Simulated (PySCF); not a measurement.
PySCF input file for C2Br2ClF, SMILES FC(Cl)=C(Br)Br, PBE0-D3(BJ)/def2-SVP. The structure is a stationary point at PBE0-D3(BJ)/def2-SVP. This is a generated structure with no PubChem entry under its InChIKey; it may be hypothetical.

```python
import numpy as np
from pyscf import gto, scf, dft, df
from pyscf.hessian import thermo

mol = gto.M(
    atom='''
    F    -2.37270334   -0.27851783    0.00000000
    C    -1.14397869   -0.74414217    0.00000000
    Cl   -1.06248057   -2.44504687    0.00000000
    C    -0.08048322    0.07640931    0.00000000
    Br   -0.33685402    1.92790341    0.00000000
    Br    1.67294748   -0.55422185    0.00000000
    ''',
    basis='def2-SVP',
    charge=0,
    spin=0,
    max_memory=1600,
    verbose=3,
)
mf = dft.RKS(mol, xc='pbe0').density_fit(auxbasis='def2-universal-jkfit')
mf.disp = 'd3bj'
mf.grids.level = 3
mf.conv_tol = 1e-11
mf.max_cycle = 100
mf.kernel()

# [left out here: the lines that compute and print the analytic Hessian (its translational invariance restored by hand, since the grid's response is missing), thermochemistry and intensities]
```

Log of the run:

```
converged SCF energy = -5782.69732775735

WARN: DFTD3 does not support analytical Hessian, using finite difference


WARN: Mole.unit (angstrom) is changed to Bohr

Mode                                 0                   1                   2
Irrep
Freq [cm^-1]                      107.0131            140.9483            173.8776
Reduced mass [au]                  24.9772             41.8850             42.8649
Force const [Dyne/A]                0.1685              0.4903              0.7636
Char temp [K]                     153.9681            202.7932            250.1712
Normal mode                   x     y     z       x     y     z       x     y     z
       0   F                -0.00 -0.00  0.16   -0.03 -0.06 -0.00    0.05  0.06  0.00
       1   C                -0.00  0.00  0.05   -0.01  0.01 -0.00    0.04  0.04  0.00
       2  Cl                 0.00  0.00 -0.09    0.11  0.01  0.00    0.02  0.04 -0.00
       3   C                -0.00  0.00  0.02   -0.03  0.03 -0.00    0.05  0.03  0.00
       4  Br                 0.00 -0.00 -0.04    0.02  0.04  0.00   -0.06  0.02 -0.00
       5  Br                -0.00  0.00  0.03   -0.06 -0.03 -0.00    0.03 -0.06  0.00
Mode                                 3                   4                   5
Irrep
Freq [cm^-1]                      285.4511            291.3685            367.1833
Reduced mass [au]                  38.5489             12.9534             23.4864
Force const [Dyne/A]                1.8507              0.6479              1.8657
Char temp [K]                     410.7005            419.2145            528.2951
Normal mode                   x     y     z       x     y     z       x     y     z
       0   F                -0.01  0.09 -0.00    0.00  0.00 -0.07    0.14  0.09  0.00
       1   C                -0.02  0.04  0.00    0.00 -0.00  0.13    0.08 -0.04 -0.00
       2  Cl                 0.06  0.07  0.00    0.00 -0.00 -0.02    0.00 -0.07 -0.00
       3   C                -0.00 -0.01  0.00    0.00 -0.00  0.23    0.04 -0.00 -0.00
       4  Br                 0.00 -0.07  0.00   -0.00  0.00 -0.01   -0.00  0.01 -0.00
       5  Br                -0.03  0.01 -0.00   -0.00 -0.00 -0.02   -0.05  0.01  0.00
Mode                                 6                   7                   8
Irrep
Freq [cm^-1]                      478.8787            571.9116            820.3704
Reduced mass [au]                  20.4748             12.3188             13.9205
Force const [Dyne/A]                2.7664              2.3740              5.5198
Char temp [K]                     688.9999            822.8535           1180.3303
Normal mode                   x     y     z       x     y     z       x     y     z
       0   F                -0.08  0.13  0.00   -0.00  0.00  0.05   -0.05 -0.00 -0.00
       1   C                -0.11 -0.01  0.00   -0.00 -0.00 -0.23    0.04  0.14 -0.00
       2  Cl                 0.04 -0.08 -0.00    0.00 -0.00  0.02   -0.01 -0.06  0.00
       3   C                -0.06 -0.04 -0.00   -0.00 -0.00  0.15    0.02  0.21  0.00
       4  Br                -0.00  0.02 -0.00   -0.00  0.00 -0.00    0.00 -0.02  0.00
       5  Br                 0.03 -0.00  0.00    0.00  0.00 -0.00    0.00 -0.00 -0.00
Mode                                 9                  10                  11
Irrep
Freq [cm^-1]                      932.9376           1245.2780           1720.7675
Reduced mass [au]                  12.9194             13.4139             12.1221
Force const [Dyne/A]                6.6252             12.2557             21.1482
Char temp [K]                    1342.2895           1791.6777           2475.8013
Normal mode                   x     y     z       x     y     z       x     y     z
       0   F                 0.07  0.00 -0.00   -0.11  0.05  0.00    0.03 -0.01 -0.00
       1   C                -0.02 -0.09  0.00    0.15 -0.18 -0.00   -0.19 -0.11  0.00
       2  Cl                -0.00  0.02  0.00   -0.00  0.02 -0.00    0.00  0.01  0.00
       3   C                -0.22  0.12  0.00    0.04  0.06  0.00    0.15  0.11  0.00
       4  Br                 0.00 -0.01  0.00    0.00 -0.00 -0.00   -0.00 -0.00  0.00
       5  Br                 0.02 -0.01 -0.00   -0.00 -0.00  0.00   -0.00  0.00 -0.00
temperature 298.1500 [K]
pressure 101325.00 [Pa]
Rotational constants [GHz] 1.28205 0.93215 0.53973
Symmetry number 1
Zero-point energy (ZPE) 0.01626 [Eh]   42682.674 [J/mol]
                           tot       elec      trans        rot        vib
Entropy [J/mol/K]       364.119      0.000    177.009    127.985     59.125
Cv [J/mol/K]             84.921      0.000     12.472     12.472     59.978
Cp [J/mol/K]             93.236      0.000     20.786     12.472     59.978
Internal energy [J/mol]                      3718.434   3718.434  52523.815
Internal energy [Eh]   -5782.67449  -5782.69733
Enthalpy [J/mol]                             6197.391   3718.434  52523.815
Enthalpy [Eh]          -5782.67355
Gibbs free energy [J/mol]                  -46577.802 -34440.318  34895.784
Gibbs free energy [Eh] -5782.71489
mode   freq/cm-1   IR/(km/mol)
   1      107.01         0.123
   2      140.95         0.664
   3      173.88         0.242
   4      285.45         0.138
   5      291.37         0.845
   6      367.18         1.007
   7      478.88         0.390
   8      571.91         3.379
   9      820.37       110.267
  10      932.94        88.436
  11     1245.28       113.320
  12     1720.77        91.330
max |gradient| / (hartree/bohr): 8.598663475582781e-05
APT charges: [-0.5229  0.8164 -0.2621  0.2756 -0.1682 -0.1387]
```

The calculation finished and met its thresholds.
